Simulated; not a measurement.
# Decaying states in the gap of K3NaS2, part 2 of 2

Wanted: the complex bands of K3NaS2 across its gap.

PBE DFT, plane waves, PAW files (the session's first sound run).

So far, gap on path (eV): step 2 (band edges) 1.95.

## Step 5: Band edges at another level

The geometry of step 2 again, with the functional changed.

Total energies of two functionals don't compare.

This step: PBEsol DFT, plane waves, PAW files.

The edges again with PBEsol, at the same atoms.

File input.yaml:

```yaml
crystal:
  lattice:
    - [5.0945412452, 0.0, 0.0]
    - [-2.5472706226, 4.412002139, 0.0]
    - [0.0, 0.0, 7.372888]
  atoms:
    - { symbol: K, position: [0.6666666667, 0.3333333333, 0.747703] }
    - { symbol: K, position: [0.6666666667, 0.3333333333, 0.252297] }
    - { symbol: K, position: [0.3333333333, 0.6666666667, 0.0] }
    - { symbol: Na, position: [0.0, 0.0, 0.5] }
    - { symbol: S, position: [0.3333333333, 0.6666666667, 0.5] }
    - { symbol: S, position: [0.0, 0.0, 0.0] }
kpoints:
  mp_grid: { grid: [5, 5, 3] }
  band_path: { path: [VBM, CBM], npoints: 30 }
scf:
  occupations: { method: fixed }
hamiltonian:
  xc: pbesol
output:
  eigenvalues: true
```

Command:

```
$ dft run input.yaml --threads 2 --pin off --max-ram 4096MiB --backend cpu --events-out ev --progress --plain --runs-dir out
```

Numbers of over 12 decimals in the logs are rounded to 6 here.

The program printed:

```text
[...]
Crystal: 6 atoms, lattice volume = 165.721 Å³
Basis set: ecut = 420 eV, 3223 PW (Γ)
Bands: 30, of which v1, the nominal top of the filled ones, is band 24 counted from 1 (23 counted from 0)
Symmetry: 12 space group operations
[...]
k-points: 10 of 75 (time reversal used)
[...]
SCF iter   1: F=—  HF=-7799.735188 eV  |F-HF|=—  |Δ(HF+E_count)|=         —  Δρ=3.47e-3  dr2=3.51e-2  ethr=1.77e-3  ⟨swp⟩=4.7  Hψ=1080  notcnv=0  defer=34
[...]
SCF iter   7: F=-7799.721642 eV  HF=-7799.721642 eV  |F-HF|=2.04e-9  |Δ(HF+E_count)|=   1.94e-8  Δρ=2.56e-6  dr2=1.33e-8  ethr=2.08e-10  ⟨swp⟩=3.1  Hψ=647  notcnv=0
SCF 1 converged in 7 iterations: F = -7799.721642 eV  dr2 = 1.33e-8
[...]
NSCF: frozen V_eff on 28 k-points
[...]
SCF converged after 7 iterations
Free energy (F): -7799.721642 eV
[...]
Internal energy: -7799.721642 eV  (E = F + TS)
E sigma→0 (E₀):  -7799.721642 eV
Fermi energy:    3.781178 eV
[...]
--- Band table (eV; the first three rows and the last of 10) ---
  k-point 0: bands = [... 20 lower, 2.8294, 3.2726, 3.2726, 3.7812, 5.6259, 7.9092, 8.3066, 8.5948, ... 2 higher]
  k-point 1: bands = [... 20 lower, 2.9091, 3.1688, 3.1688, 3.1783, 6.4192, 7.8240, 8.5786, 8.5786, ... 2 higher]
  k-point 2: bands = [... 20 lower, 2.8499, 2.9350, 3.2848, 3.6082, 6.4123, 7.8507, 8.3066, 8.9346, ... 2 higher]
  k-point 9: bands = [... 20 lower, 2.6835, 3.1709, 3.2542, 3.3052, 7.8671, 8.1121, 8.6510, 8.8367, ... 2 higher]
```

It took 17 s on 2 threads of Intel Xeon Platinum 8488C (Sapphire Rapids), shared host; peak memory 0.42 GiB; 17 s of CPU time.

This step gave:

| Property | Result |
| --- | --- |
| free energy | -7799.7216 eV |
| Fermi energy | 3.781 eV |
| gap on the k-mesh | 1.845 eV |
| gap on path | 1.845 eV, by band count; negative where bands overlap |
| direct gap on path | 1.845 eV |

Levels at VBM (eV): -1.47, -0.95, -0.95, -0.51, -0.51, 0.00, 1.84, 4.13, 4.53, 4.81, 4.81, 4.94.

The searched edges give 1.84 eV, as on the mesh.

For the gap on path, step 2 gave 1.95 eV; this run, with PBEsol, gives 1.84 eV.

## Step 6: Complex bands at another level

This step: PBEsol DFT, plane waves, PAW files; complex bands by layer matching along the plane's normal.

The complex bands at that level, over its own gap, at (0, 0) and (0.5, 0).

File input.yaml:

```yaml
crystal:
  lattice:
    - [5.0945412452, 0.0, 0.0]
    - [2.5472706226, 4.412002139, 0.0]
    - [0.0, 0.0, 7.372888]
  atoms:
    - { symbol: K, position: [0.6666666667, 0.6666666667, 0.747703] }
    - { symbol: K, position: [0.6666666667, 0.6666666667, 0.252297] }
    - { symbol: K, position: [0.3333333333, 0.3333333333, 0.0] }
    - { symbol: Na, position: [0.0, 0.0, 0.5] }
    - { symbol: S, position: [0.3333333333, 0.3333333333, 0.5] }
    - { symbol: S, position: [0.0, 0.0, 0.0] }
kpoints:
  mp_grid: { grid: [5, 5, 3] }
scf:
  occupations: { method: fixed }
hamiltonian:
  xc: pbesol
output:
  eigenvalues: true
  transmission:
    leads: [[0, 0]]
    kpoints: [[0.0, 0.0], [0.5, 0.0]]
    e_range: [-1.0, 2.84]
    de: 0.1
```

The program printed:

```text
[...]
Crystal: 6 atoms, lattice volume = 165.721 Å³
Basis set: ecut = 420 eV, 3223 PW (Γ)
Bands: 30, of which v1, the nominal top of the filled ones, is band 24 counted from 1 (23 counted from 0)
Symmetry: 12 space group operations
[...]
k-points: 10 of 75 (time reversal used)
[...]
SCF iter   1: F=—  HF=-7799.735204 eV  |F-HF|=—  |Δ(HF+E_count)|=         —  Δρ=3.47e-3  dr2=3.51e-2  ethr=1.77e-3  ⟨swp⟩=4.6  Hψ=1078  notcnv=0  defer=34
[...]
SCF iter   7: F=-7799.721642 eV  HF=-7799.721642 eV  |F-HF|=3.68e-9  |Δ(HF+E_count)|=   2.08e-8  Δρ=2.57e-6  dr2=1.40e-8  ethr=2.08e-10  ⟨swp⟩=3.0  Hψ=633  notcnv=0
SCF 1 converged in 7 iterations: F = -7799.721642 eV  dr2 = 1.40e-8
[...]
transmission: 10 of 20 steps passed
transmission: 20 of 20 steps passed
SCF converged after 7 iterations
Free energy (F): -7799.721642 eV
[...]
Internal energy: -7799.721642 eV  (E = F + TS)
E sigma→0 (E₀):  -7799.721642 eV
Fermi energy:    3.781180 eV
[...]
--- Band table (eV; the first three rows and the last of 10) ---
  k-point 0: bands = [... 20 lower, 2.8295, 3.2726, 3.2726, 3.7812, 5.6259, 7.9092, 8.3066, 8.5948, ... 2 higher]
  k-point 1: bands = [... 20 lower, 2.9091, 3.1688, 3.1688, 3.1783, 6.4192, 7.8240, 8.5786, 8.5786, ... 2 higher]
  k-point 2: bands = [... 20 lower, 2.8499, 2.9350, 3.2848, 3.6082, 6.4123, 7.8507, 8.3066, 8.9346, ... 2 higher]
  k-point 9: bands = [... 20 lower, 2.6835, 3.1709, 3.2542, 3.3052, 7.8671, 8.1121, 8.6510, 8.8367, ... 2 higher]
--- Transmission ---
  basis      : 199 plane waves across, 10 finite elements along
  points     : 2, as listed
[...]
crystal 0  : K3S2Na1, at the sites [0, 0], period 7.3729 Å: whole cells are its period
[...]
channels       : 0.000000e0 a spin
[...]
slowest decay  : 0.1810 /Å at (0.0000, 0.0000)
```

Wall time 27 s (2 threads); peak memory 0.71 GiB; 32 s of CPU time.

Numbers from this step:

| Property | Result |
| --- | --- |
| level to which the leads are filled | 0.9224 eV from the Fermi level |
| decay constant at the filling level, zone centre | 0.1810 Å⁻¹ |
| decay constant at the filling level, slowest listed point | 0.181 Å⁻¹ |

K parallel (0, 0); values up to 1.5 1/Å, a degenerate pair printed once or twice; energies at which all values exceed this have no row. Table of Im kz of the slowest decaying states by energy, zero at the highest filled level on the SCF mesh:

```
energy (eV)  decay 1 (Å⁻¹)  decay 2 (Å⁻¹)  decay 3 (Å⁻¹)  decay 4 (Å⁻¹)
      -1.00         0.0479          0.203          0.663          0.780
      -0.80         0.0782          0.661          0.774           1.20
      -0.70         0.0831          0.658          0.770           1.18
      -0.50         0.0739          0.652          0.764           1.16
      -0.40          0.247          0.648          0.760           1.15
      -0.20          0.378          0.639          0.754           1.12
      -0.10          0.418          0.634          0.750           1.11
       0.00        0.00149          0.450          0.628          0.746
       0.10         0.0871          0.475          0.622          0.742
       0.20          0.118          0.496          0.616          0.739
       0.40          0.154          0.527          0.603          0.730
       0.50          0.165          0.540          0.596          0.726
       0.70          0.178          0.558          0.582          0.717
       0.80          0.180          0.566          0.574          0.712
       1.00          0.180          0.559          0.576          0.702
       1.10          0.176          0.551          0.580          0.697
       1.30          0.163          0.534          0.584          0.686
       1.40          0.152          0.525          0.586          0.680
       1.60          0.120          0.507          0.586          0.668
       1.70         0.0953          0.498          0.585          0.662
       1.90          0.479          0.581          0.648          0.876
       2.00          0.469          0.579          0.641          0.863
       2.20          0.449          0.572          0.627          0.836
       2.30          0.439          0.568          0.619          0.822
       2.50          0.417          0.559          0.603          0.792
       2.60          0.406          0.554          0.595          0.777
       2.80          0.382          0.542          0.577          0.745
```

K parallel (0, 0). Re kz of states that move upwards against energy, zero at the highest filled level on the SCF mesh:

```
energy (eV)  channel 1 (Å⁻¹)  channel 2 (Å⁻¹)  channel 3 (Å⁻¹)
      -1.00                -                -                -
      -0.90            0.223            0.223                -
      -0.70           -0.321                -                -
      -0.60           -0.283           -0.262           -0.262
      -0.50           -0.247                -                -
      -0.30           -0.177                -                -
      -0.20           -0.139                -                -
      -0.10          -0.0942                -                -
       0.00                -                -                -
       0.20                -                -                -
       0.30                -                -                -
       0.40                -                -                -
       0.60                -                -                -
       0.70                -                -                -
       0.80                -                -                -
       1.00                -                -                -
       1.10                -                -                -
       1.20                -                -                -
       1.40                -                -                -
       1.50                -                -                -
       1.60                -                -                -
       1.80                -                -                -
       1.90           0.0622                -                -
       2.00            0.107                -                -
       2.10            0.141                -                -
       2.30            0.198                -                -
       2.40            0.224                -                -
       2.50            0.249                -                -
       2.70            0.300                -                -
       2.80            0.327                -                -
```

K parallel (0.5, 0); values up to 1.5 1/Å, a degenerate pair printed once or twice; energies at which all values exceed this have no row. The Im kz of the slowest decaying states by energy, zero at the highest filled level on the SCF mesh:

```
energy (eV)  decay 1 (Å⁻¹)  decay 2 (Å⁻¹)  decay 3 (Å⁻¹)  decay 4 (Å⁻¹)
      -1.00          0.254          0.570          0.704           1.02
      -0.70         0.0843          0.558          0.706          0.996
      -0.50          0.106          0.552          0.579          0.974
      -0.20          0.285          0.544          0.732          0.930
       0.00          0.348          0.540          0.865          0.990
       0.10          0.370          0.537          0.874          0.977
       0.40          0.417          0.529          0.885          0.939
       0.60          0.438          0.523          0.885          0.913
       0.90          0.456          0.512          0.874          0.879
       1.20          0.465          0.497          0.836          0.868
       1.40          0.466          0.486          0.812          0.859
       1.70          0.462          0.464          0.775          0.842
       2.00          0.436          0.451          0.739          0.823
       2.30          0.401          0.435          0.704          0.800
       2.50          0.370          0.421          0.680          0.784
       2.80          0.308          0.395          0.644          0.757
```

At the listed wavevectors the last open channel is at -0.10 eV and the next at +1.90 eV on the grid. At +0.90 eV, the grid energy nearest the filling level (the middle of the gap on the SCF mesh), the slowest state at the listed wavevectors decays with κ = 0.181 Å⁻¹, its amplitude falling by e over 5.5 Å; the first such run, plane (001), gave 0.19 Å⁻¹.

## Step 7: A check of the settings

This step: PBE DFT, plane waves, PAW files; complex bands by layer matching along the plane's normal; changed: hamiltonian.pseudopotentials = {"kind": "paw_fr"}, magnetization = {"noncollinear": true, "spin_orbit": true}, hamiltonian.pseudopotentials = {"kind": "paw", "source": "dft"}.

This run repeats an earlier one, its twin (the complex run, plane (001)), with four settings changed (hamiltonian.pseudopotentials.kind, hamiltonian.pseudopotentials.source, magnetization.noncollinear, magnetization.spin_orbit; files written aside). It is meant to test how the run responds to these settings. Where the input is shown as a difference, that is against the step before, not the twin.

input.yaml: that of step 6 with these lines changed.

```diff
@@ -17,3 +17,4 @@
 hamiltonian:
-  xc: pbesol
+  xc: pbe
+  pseudopotentials: { kind: paw, source: dft }
 output:
@@ -23,3 +24,6 @@
     kpoints: [[0.0, 0.0], [0.5, 0.0]]
-    e_range: [-1.0, 2.84]
+    e_range: [-1.0, 2.95]
     de: 0.1
+magnetization:
+  noncollinear: true
+  spin_orbit: true
```

The program printed:

```text
Engine: dft, x86_64-unknown-linux-gnu
Pseudopotentials: kind: paw_fr
Pseudopotential: K, paw, valence charge 9, recommended cutoff 390 eV (normal), K.paw
Pseudopotential: Na, paw, valence charge 9, recommended cutoff 700 eV (normal), Na.paw
Pseudopotential: S, paw, valence charge 6, recommended cutoff 510 eV (normal), S.paw
Functional definition: PBE
  parameter kappa = 0.804
  parameter beta = 0.066725
  exchange = pbe_x(kappa = kappa, mu = beta*pi^2/3)
  correlation = pbe_c(beta = beta)
non-collinear run that drives no moment, with spin-orbit: no starting moment large enough to seed its density (crystal.atoms[].spin), no starting occupations that ask for one, no magnetisation constraint and no magnetic field, so the semilocal B_xc is pinned to zero
Error: memory limit exceeded: the `transmission` phase of `transmission` needs 4.62 GiB against the run's memory maximum of 4.00 GiB; largest carriers: transmission 4.23 GiB, unmodelled-tail allowance 0.30 GiB, source scf tables 0.08 GiB, source scf state 0.01 GiB; the layers of output.transmission grow with the square of the cell's cross-section: a lower cutoff or a narrower output.transmission.e_range takes less, and so, most of all in a narrow cell, does a wider de; where no e_range is typed, a fill by count is planned with a gap of 40 thermal energies
with nothing else changed it takes a maximum of at least 4.63 GiB, with nothing to spare, and 5.09 GiB leaves up to a tenth: --max-ram 5.09GiB where that set the maximum, else more of the term that did, and with no share typed, where 5.09 GiB is over 0.88 of the host's memory or its container's limit, a share of 0.88 or more that holds the maximum too (--max-ram-frac F), where one does; The budget is ten elevenths of [...]
`transmission` follows the SCF: where the deck gives it k-points, a mesh or a band count of its own, those are what to reduce (not on a resume, whose deck is fixed)
```

Run time: 0.49 s. Hardware: 2 threads; peak memory 0.21 GiB.

The run ended with an error.

The program's message: “Error: memory limit exceeded: the `transmission` phase of `transmission` needs 4.62 GiB against the run's memory maximum of 4.00 GiB; largest carriers: transmission 4.23 GiB, unmodelled-tail allowance …”

## Step 8: Summary of results

| Item | Value |
| --- | --- |
| band gap | 1.95 eV |
| least decay constant at mid-gap, normal to (001) | 0.19 Å⁻¹ |
| least decay constant on a mesh, normal to (001) | 0.190 Å⁻¹ |
| least decay constant, PBEsol | 0.181 Å⁻¹ |

In words: With PBE, the slowest decay at the wavevectors tried is κ = 0.19 Å⁻¹, normal to (001). Through such a film the transmission near mid-gap falls as exp(−2κd), a factor of ten every 6.1 Å. A free electron under a barrier of half the gap would need a mass of 0.14 mₑ to decay at this rate. With PBEsol the gap goes from 1.95 to 1.84 eV and the decay constant, over the first 2 listed wavevectors, from 0.19 to 0.181 Å⁻¹. A semilocal functional narrows gaps, so real decay constants are likely larger.

[Logs are printed without paths, hosts, clocks, repeated set-up lines and the standing remarks that a program may print on its own settings, such as how far it seeks lower states.]

[Hosts, paths, dates, database ids (printed as entryN), source tags and the programs' standing remarks are cut or masked in the printed files.]
